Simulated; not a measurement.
DFT, PBE, plane waves, the program's default PAW files: Si2Ru, long cell, atoms displaced (from the phase in space group 123, mp-7754) (Si14Ru7), 21 atoms. Basis and mesh were picked for this test and aren't claimed converged.

- cell: 2.88, 2.88, 36.96 Å; 90, 90, 90°
- distance to the nearest atom: 2.31 to 2.48 Å
- task: single point
- k mesh: 6×6×1
- hamiltonian.xc: pbe
- kind of files: paw
- scf.occupations.method: fermi_dirac
- scf.occupations.width: 0.05 eV
- output.forces: true
- binding of workers (--pin): off
- k-point pools (--kpoint-pools): 1
- memory maximum (--max-ram): 8GiB
- accuracy: medium (default)
- basis.precision: auto (default)
- basis.xc_grid: 2 (default)
- scf.mixing.algorithm: auto (default)
- scf.mixing.preconditioner: auto (default)
- scf.convergence.dr2_threshold: 3.06525e-07 (default)
- scf.lower_state_search: light (default)
- k-points after symmetry: 20
- bands at the start: 105
- electrons: 168
- plane waves at Γ: 5959
- cutoff (eV): 420
- FFT grid: 20×20×250
- symmetry operations: 1

One run each.

All on 4 threads. Base settings, kept where nothing else is said: scf.eigensolver.kind = auto (default), scf.eigensolver.mixed_precision = false (default), scf.eigensolver.cushion = auto (default), scf.eigensolver.full_accuracy = false (default), scf.algorithm = auto (default) (scf.eigensolver.max_subspace_factor, scf.eigensolver.real_solve not set). The settings tried:
- scf.eigensolver.kind = davidson, scf.eigensolver.max_subspace_factor = 6
- scf.eigensolver.kind = davidson
- scf.eigensolver.mixed_precision = true
- scf.eigensolver.kind = davidson, scf.eigensolver.cushion = true
- scf.eigensolver.kind = davidson, scf.eigensolver.mixed_precision = true
- the base settings
- scf.eigensolver.kind = davidson, scf.eigensolver.max_subspace_factor = 2
- scf.algorithm = direct_min
- scf.algorithm = density_mixing
- scf.eigensolver.real_solve = false
- scf.eigensolver.full_accuracy = true

Q: Predict which of these converge in the fewest applications of H to a band.

A: Fewest applications of H to a band, with those close behind: scf.eigensolver.real_solve = false (35682); the base settings (35745); scf.algorithm = density_mixing (35745). Most among those that reach the base run's result: scf.algorithm = direct_min (252815). All converged.

```tsv
setting	applications of H to a band	SCF iterations (all cycles of the run, searches included)	end
scf.eigensolver.real_solve = false	35682	9	converged
the base settings	35745	9	converged
scf.algorithm = density_mixing	35745	9	converged
scf.eigensolver.kind = davidson, scf.eigensolver.max_subspace_factor = 6	50475	9	converged
scf.eigensolver.kind = davidson, scf.eigensolver.cushion = true	50751	8	converged
scf.eigensolver.kind = davidson, scf.eigensolver.mixed_precision = true	50888	9	converged
scf.eigensolver.mixed_precision = true	50888	9	converged
scf.eigensolver.kind = davidson	51047	9	converged
scf.eigensolver.kind = davidson, scf.eigensolver.max_subspace_factor = 2	54462	9	converged
scf.eigensolver.full_accuracy = true	86473	8	converged
scf.algorithm = direct_min	252815	9	converged
```

An iteration's cost differs between solvers, so these counts don't give the time.

Keys are those of the program.
